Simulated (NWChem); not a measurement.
System: CH3ClF2OSi; SMILES F[Si](CO)(F)Cl

Here is an NWChem input.

```
start job
memory heap 200 mb stack 900 mb global 1100 mb
geometry units angstroms noautosym nocenter noautoz
  O      0.451189     2.361327     0.247856
  C     -0.489850     1.583511    -0.489630
  Si    -0.423994    -0.230921    -0.007391
  F     -0.910257    -0.478517     1.494145
  F     -1.359219    -1.116917    -0.958026
  Cl     1.512660    -0.909215    -0.170338
  H      1.343977     2.082243    -0.011358
  H     -0.369915     1.699388    -1.578861
  H     -1.480057     1.981258    -0.240306
end
basis spherical
  O library pcsseg-1
  C library pcsseg-1
  Si library pcsseg-1
  F library pcsseg-1
  Cl library pcsseg-1
  H library pcsseg-1
end
dft
  xc slater vwn_5
  iterations 150
end
property
  shielding
  efieldgrad
end
task dft property
```

Structure relaxed at the B3LYP/6-31G* (spherical d) level.

GIAO values for the isolated, static molecule; σ is the absolute isotropic shielding, δ = σ(reference) − σ with the isolated reference molecule computed at the same levels (13C: tetramethylsilane, 19F: trichlorofluoromethane, 1H: tetramethylsilane, 17O: water).

Atoms are numbered as in the input.

Problem. Predict the main results of this run. (LDA (Slater exchange, VWN5)/pcSseg-1, GIAO.) Quantities: δ O1 (ppm); δ C2 (ppm); δ F4 (ppm); δ F5 (ppm); δ H7 (ppm); δ H8 (ppm); δ H9 (ppm).

Solution. 
```json
{
  "δ O1 (ppm)": "-0.6",
  "δ C2 (ppm)": "60.1",
  "δ F4 (ppm)": "-157.0",
  "δ F5 (ppm)": "-154.9",
  "δ H7 (ppm)": "-0.08",
  "δ H8 (ppm)": "3.80",
  "δ H9 (ppm)": "4.02"
}
```
